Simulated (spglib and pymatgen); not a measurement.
Space group Fd-3m, origin choice 1 (No. 227); a = b = c = 10.4277 Å, α = β = γ = 90.00°

| atom | site | symmetry | x | y | z |
|---|---|---|---|---|---|
| Cs | 8a | -43m | 0.0000 | 0.0000 | 0.0000 |
| Te | 16d | .-3m | 0.6250 | 0.6250 | 0.6250 |
| O | 48f | 2.mm | 0.0000 | 0.0000 | 0.3083 |

### Question
What layers does a cut along (111) meet, and what is the surface unit cell?

### Answer
Surface mesh 7.373 Å × 7.373 Å, angle 120.0°, area 47.08 Å². The stacking repeats (up to a lateral shift) every 6.020 Å. Layers (atoms within 0.1 Å grouped), per mesh:

| layer | height (Å) | atoms | gap to next (Å) |
|---|---|---|---|
| 1 | 0.00 | O3 | 0.35 |
| 2 | 0.35 | Cs | 0.75 |
| 3 | 1.10 | Te | 0.75 |
| 4 | 1.86 | Cs | 0.35 |
| 5 | 2.21 | O3 | 1.51 |
| 6 | 3.71 | O3 | 0.40 |
| 7 | 4.11 | Te3 | 0.40 |
| 8 | 4.52 | O3 | 1.51 |

Structure: Materials Project mp-1189034, relaxed with DFT. (spglib and pymatgen; tolerance 0.01 Å.)
